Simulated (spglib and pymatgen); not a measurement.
```
Gd3SbO3
1.0
    6.63128    -1.95613     0.00000
    6.63128     1.95613     0.00000
   -5.65997     0.00000    10.42650
Gd Sb O
6 2 6
Direct
  0.11927   0.11927   0.44175
  0.88073   0.88073   0.55825
  0.34288   0.34288   0.79238
  0.65712   0.65712   0.20762
  0.87166   0.87166   0.10031
  0.12834   0.12834   0.89969
  0.38055   0.38055   0.31921
  0.61945   0.61945   0.68079
  0.31012   0.31012   0.59020
  0.68988   0.68988   0.40980
  0.33691   0.33691   0.98614
  0.66309   0.66309   0.01386
  0.93622   0.93622   0.80308
  0.06378   0.06378   0.19692
```

Give the reciprocal lattice vectors (with 2π) and the volume of the Brillouin zone.

rows in 1/Å:
```
 0.4738  -1.6060   0.2572
 0.4738   1.6060   0.2572
 0.0000   0.0000   0.6026
```

Zone volume 0.9170 Å⁻³.

How many irreducible k-points remain of a Γ-centred 10×10×4 mesh, with time reversal?

117 of 400.

Structure: Materials Project mp-1104777, relaxed with DFT. By spglib and pymatgen, symprec 0.01 Å.
